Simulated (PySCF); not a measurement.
Gas-phase reaction: 4 GeI2 + 3 Cl2 ⇌ 2 GeCl3 + 2 GeI4

Computed with PySCF and rigid-rotor harmonic-oscillator thermochemistry at 1 bar. † marks an energy on the PBE0/def2-TZVP geometry and frequencies; other levels use their own. CCSD(T) freezes the core. Open shells (unrestricted): GeCl3 (multiplicity 2); the rest are closed-shell singlets. I: scalar-relativistic def2 core potential, no spin-orbit coupling. Ge: all electrons, no relativistic terms. GeCl3: computed as isolated molecules; such fragments, hydroxides, amides, oligomers or adducts are transient or little studied in the gas. CCSD(T) isn't extrapolated to the basis-set limit.

BLYP/def2-TZVP† gives ΔH°(298 K) = -635 kJ.

**Question.** What do CCSD(T)/def2-SVP†, PBE/def2-SVP, PBE0/def2-SVP† give?

**Answer.** CCSD(T)/def2-SVP†: -896 kJ; PBE/def2-SVP: -807 kJ; PBE0/def2-SVP†: -901 kJ. For scale, ΔH°(298 K) is -635 kJ at this level, -868 kJ at ωB97M-V/def2-TZVP†, and runs from -1016 to -463 kJ over the 17 levels computed.
